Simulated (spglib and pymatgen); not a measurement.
```cif
data_F6Hg3S2Si
_chemical_formula_sum 'Si1 Hg3 S2 F6'
_space_group_name_H-M_alt 'P-3m1'
_space_group_IT_number 164
_space_group_name_Hall '-P 3 2"'
_cell_length_a 7.40494
_cell_length_b 7.40494
_cell_length_c 4.90985
_cell_angle_alpha 90.000
_cell_angle_beta 90.000
_cell_angle_gamma 120.000
loop_
_atom_site_label
_atom_site_type_symbol
_atom_site_symmetry_multiplicity
_atom_site_Wyckoff_symbol
_atom_site_fract_x
_atom_site_fract_y
_atom_site_fract_z
_atom_site_occupancy
Si1 Si 1 b 0.00000 0.00000 0.50000 1
Hg1 Hg 3 e 0.00000 0.50000 0.00000 1
S1 S 2 d 0.33333 0.66667 0.21395 1
F1 F 6 i 0.11023 0.22045 0.29876 1
```

Q: List the strongest reflections for Cu Kα radiation (λ = 1.54184 Å).

A: Simulated powder pattern, Cu Kα, λ = 1.54184 Å (kinematic, ideal powder, no thermal factors, no anomalous dispersion; the 30 strongest lines at most, above 1 %, up to 2θ = 90°):

| 2θ (°) | d (Å) | I/Imax (%) | hkl |
|---|---|---|---|
| 13.81 | 6.413 | 20 | (1 0 -1 0) |
| 18.07 | 4.910 | 67 | (0001) |
| 22.81 | 3.898 | 58 | (1 0 -1 1)+(0 1 -1 1) |
| 27.82 | 3.206 | 80 | (2 0 -2 0) |
| 30.23 | 2.956 | 18 | (1 1 -2 1) |
| 33.38 | 2.685 | 100 | (0 2 -2 1)+(2 0 -2 1) |
| 36.60 | 2.455 | 9.0 | (0002) |
| 37.09 | 2.424 | 14 | (2 1 -3 0) |
| 39.30 | 2.293 | 7.8 | (1 0 -1 2)+(0 1 -1 2) |
| 41.55 | 2.173 | 20 | (2 1 -3 1)+(1 2 -3 1) |
| 44.27 | 2.046 | 7.5 | (1 1 -2 2) |
| 46.33 | 1.960 | 5.9 | (3 0 -3 1)+(0 3 -3 1) |
| 46.59 | 1.949 | 56 | (2 0 -2 2)+(0 2 -2 2) |
| 49.22 | 1.851 | 25 | (2 2 -4 0) |
| 51.37 | 1.779 | 4.7 | (3 1 -4 0) |
| 52.85 | 1.732 | 29 | (2 2 -4 1) |
| 54.90 | 1.672 | 7.9 | (3 1 -4 1)+(1 3 -4 1) |
| 56.20 | 1.637 | 4.5 | (0003) |
| 57.48 | 1.603 | 10 | (4 0 -4 0) |
| 60.77 | 1.524 | 19 | (0 4 -4 1)+(4 0 -4 1) |
| 62.88 | 1.478 | 17 | (2 2 -4 2) |
| 63.86 | 1.458 | 16 | (0 2 -2 3)+(2 0 -2 3) |
| 66.33 | 1.409 | 5.7 | (3 2 -5 1)+(2 3 -5 1) |
| 69.27 | 1.356 | 4.6 | (1 2 -3 3)+(2 1 -3 3) |
| 70.10 | 1.342 | 17 | (4 0 -4 2)+(0 4 -4 2) |
| 77.91 | 1.226 | 8.1 | (2 2 -4 3) |
| 79.01 | 1.212 | 11 | (4 2 -6 0) |
| 81.87 | 1.177 | 16 | (4 2 -6 1)+(2 4 -6 1) |
| 84.52 | 1.146 | 8.7 | (0 2 -2 4)+(2 0 -2 4) |
| 84.62 | 1.145 | 7.7 | (4 0 -4 3)+(0 4 -4 3) |

Coordinates from mp-555194 of the Materials Project (computed, not measured). Analysis: spglib and pymatgen, 0.01 Å.
